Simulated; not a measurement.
# Stack of Nb2NO2 MXene under W2CCl2 MXene, unshifted in a perpendicular field, part 2 of 2

Wanted: the out-of-plane response of the stack of Nb2NO2 MXene under W2CCl2 MXene, unshifted. A positive field points along +c.

Plane-wave DFT, PBE-D3(BJ), built-in PAW.

So far. Step 6 (Single point, field 0.5 V/Å): The dipole is 0.416 e·Å, 0.348 e·Å from its value without field. Step 7 (Atoms held, field -0.3 V/Å): The dipole is -0.142 e·Å, -0.209 e·Å from its value without field.

**8. Response, atoms held (continued)**

The induced electron density oscillates, so the rows of the table below give means over windows of 0.86 Å about each position, cut where the curve ends. Its maxima inside the range that stand out by 2 % of the span (Å: e/Å³ per V/Å): 8.32: 0.00365, 9.18: 0.00217, 10.04: 5.1e-4, 11.18: 4.4e-4, 12.33: 1.5e-4, 18.64: 2.0e-4, 21.08: 0.00101. Its minima: 8.89: 0.00158, 9.75: 0, 10.47: 9.5e-5, 11.76: -2.0e-4, 13.48: -1.4e-4, 20.36: -0.001, 22.80: -0.00384.

Electrons, planar mean, per unit field. Induced electron density against z; means over each step:

z (Å), induced electron density (e/Å³ per V/Å) and a bar from the least value:
```
     4.44    0.00000 ###############
     5.30    0.00001 ###############
     6.16    0.00005 ################
     7.02    0.00042 ##################
     7.88    0.00225 ############################
     8.74    0.00252 ##############################
     9.60    0.00078 ####################
    10.46    0.00028 #################
    11.32    0.00018 ################
    12.18   -0.00001 ###############
    13.04   -0.00005 ###############
    13.90    0.00001 ###############
    14.76    0.00000 ###############
    15.62   -0.00003 ###############
    16.48   -0.00002 ###############
    17.34    0.00000 ###############
    18.20    0.00008 ################
    19.06    0.00001 ###############
    19.92   -0.00057 ############
    20.78    0.00004 ################
    21.64   -0.00015 ###############
    22.50   -0.00267 
    23.36   -0.00244 #
    24.22   -0.00058 ############
    25.08   -0.00011 ###############
    25.94   -0.00002 ###############
    26.80    0.00000 ###############
```

By hand: between -0.1 and 0.1 V/Å the dipole changes by 0.1394 e·Å, a slope of 0.6970 e·Å²/V. A perfect conductor of thickness t has p = ε₀AEt, so t = 180.95 × 0.6970 / 8.785 = 14.36 Å (e/ε₀ = 180.95 V·Å, A in Å²).

The induced dipole is that of a conductor 14.36 Å thick.

**9. Varying the input: accuracy = "high"**

This step: plane-wave DFT, PBE-D3(BJ), built-in PAW.

A run with a changed input: it repeats the earlier run at 0.1 V/Å with accuracy to high.

The input, input.yaml:

```yaml
crystal:
  lattice:
    - [3.1849561213, 0.0, 0.0]
    - [-1.5924780606, 2.758252911, 0.0]
    - [0.0, 0.0, 30.9723058614]
  atoms:
    - { symbol: O, position: [0.3333333333, 0.6666666667, 0.2905821749] }
    - { symbol: Nb, position: [0.6666666667, 0.3333333333, 0.3242572296] }
    - { symbol: "N", position: [0.0, 0.0, 0.3623411425] }
    - { symbol: Nb, position: [0.3333333333, 0.6666666667, 0.4003424365] }
    - { symbol: O, position: [0.6666666667, 0.3333333333, 0.4346978574] }
    - { symbol: Cl, position: [0.3333333333, 0.6666666667, 0.5222633409] }
    - { symbol: W, position: [0.6666666667, 0.3333333333, 0.5825616716] }
    - { symbol: C, position: [0.0, 0.0, 0.6155846779] }
    - { symbol: W, position: [0.3333333333, 0.6666666667, 0.647898972] }
    - { symbol: Cl, position: [0.6666666667, 0.3333333333, 0.7094178251] }
kpoints:
  mp_grid: { grid: [18, 18, 1] }
  band_path:
    path: [[0, 0, 0], [0.5, 0, 0], [0.33333333, 0.33333333, 0], [0, 0, 0]]
    npoints: 16
hamiltonian:
  xc: pbe
  dispersion: d3bj
scf:
  occupations: { method: fermi_dirac, width: 0.02585 }
  convergence: { dr2_threshold: 1.0e-10 }
efield:
  axis: 3
  dipole_correction: true
  ramp_position: 0.9587
  ramp_width: 0.0943
  amplitude: 0.1
output:
  write_potential: true
  write_density: true
  volumetric_format: npy
accuracy: high
```

Run with:

```sh
dft run input.yaml --threads 4 --pin off --max-ram 6144MiB --backend cpu --events-out ev --progress --plain --runs-dir out
```

It took 27 s on 4 threads of Intel Xeon Platinum 8375C at 2.90GHz (Ice Lake), shared host; peak memory 1.3 GiB.

This step gave:

```yaml
energy_at_zero_smearing: -33810.7873 eV
dipole_along_the_normal: 0.1371 e·Å
```

The electronic bands at the labelled points (eV, zero at the Fermi level):

```csv
point,band 41,band 42,band 43,band 44,band 45,band 46,band 47,band 48
Γ,-3.10,-3.10,-1.28,-1.28,-1.25,-0.08,0.17,0.17
halfway,-3.48,-1.73,-1.47,-1.19,-0.25,0.09,0.44,0.52
M,-3.55,-1.72,0.01,0.51,0.71,1.01,1.04,1.22
halfway,-3.56,-1.11,-1.06,-0.42,0.65,0.76,0.88,1.31
K,-2.15,-1.83,-1.81,-0.02,-0.01,0.01,0.91,1.11
halfway,-3.41,-2.49,-1.06,-0.44,-0.30,0.14,0.15,1.12
Γ,-3.10,-3.10,-1.28,-1.28,-1.25,-0.08,0.17,0.17
```

```csv
quantity,this run,earlier run,difference
dipole along the normal (e·Å),0.1371,0.1371,-3.2e-7
```

The dipole moves by under 0.5 % or 5e-5 e·Å.

Of the bands kept, 5 cross the Fermi level on this path.

**10. Varying the input**

Another changed input: it repeats the earlier run at 0.1 V/Å with scf.occupations.method from fermi_dirac to cold, scf.occupations.width from 0.02585 to 0.3 and scf.algorithm to direct_min.

input.yaml, as its differences from that of step 9:

```diff
@@ -25,4 +25,5 @@
 scf:
-  occupations: { method: fermi_dirac, width: 0.02585 }
+  occupations: { method: cold, width: 0.3 }
   convergence: { dr2_threshold: 1.0e-10 }
+  algorithm: direct_min
 efield:
@@ -37,2 +38 @@
   volumetric_format: npy
-accuracy: high
```

Wall time 1.8 min (4 threads); peak memory 1.7 GiB.

| quantity | this run | earlier run | difference |
| --- | --- | --- | --- |
| dipole along the normal (e·Å) | 0.1363 | 0.1371 | -8.1e-4 |

It moves by -0.000814 e·Å.

The change shows in the results, which are not taken further.

**11. Results**

```json
{"gap without field": "none", "work function, upper face": "4.21 eV", "step between the vacuum levels": "-1.39 eV", "equivalent conductor thickness, atoms held": "14.4 Å"}
```

The induced dipole equals that of a perfect conductor 14.36 Å thick, while the outer atoms lie 12.97 Å apart. The two faces differ: the vacuum level above lies 1.39 eV lower than the one below. There is no gap over 0.03 eV, with or without the field. The first relaxation ran with spin and lost its moment, and the later runs have none; other magnetic states were not tried. Spin-orbit coupling is left out, which matters for the bands of elements this heavy. The MXene's terminations sit over the metal atoms of its far layer; the site over carbon or nitrogen, which some compounds prefer, was not run.

[Logs are printed without paths, hosts, clocks, repeated set-up lines and the standing remarks that a program may print on its own settings, such as how far it seeks lower states.]

[Hosts, paths, dates, database ids (printed as entryN), source tags and the programs' standing remarks are cut or masked in the printed files.]

[Maps of the electrostatic potential energy from the program leave out the sawtooth potential of an applied field or a dipole correction, so their vacuum need not be flat; planar profiles and work functions include it.]
